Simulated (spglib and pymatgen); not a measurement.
K4ZnBi2: orthorhombic, a = 6.2187 Å, b = 10.5976 Å, c = 17.5519 Å, α = 90.00°, β = 90.00°, γ = 90.00°.

### Question
Compute d for (2 3 -1) and (0 3 -2) and their interplanar angle.

### Answer
d(2 3 -1) = 2.314 Å, d(0 3 -2) = 3.277 Å, angle between normals 48.9°; both lie in the zone [-3 4 6].

### Question
Compute d for (3 -2 0) and (3 -2 -1) and their interplanar angle.

### Answer
d(3 -2 0) = 1.930 Å, d(3 -2 -1) = 1.919 Å, angle between normals 6.3°; both lie in the zone [230].

### Question
Compute d for (2 -1 2) and (031) and their interplanar angle.

### Answer
d(2 -1 2) = 2.825 Å, d(031) = 3.463 Å, angle between normals 101.4°; both lie in the zone [-7 -2 6].

The structure is the DFT-relaxed one (GGA, GGA+U or r2SCAN) of Materials Project entry mp-1103566. Analysis: spglib and pymatgen, 0.01 Å.
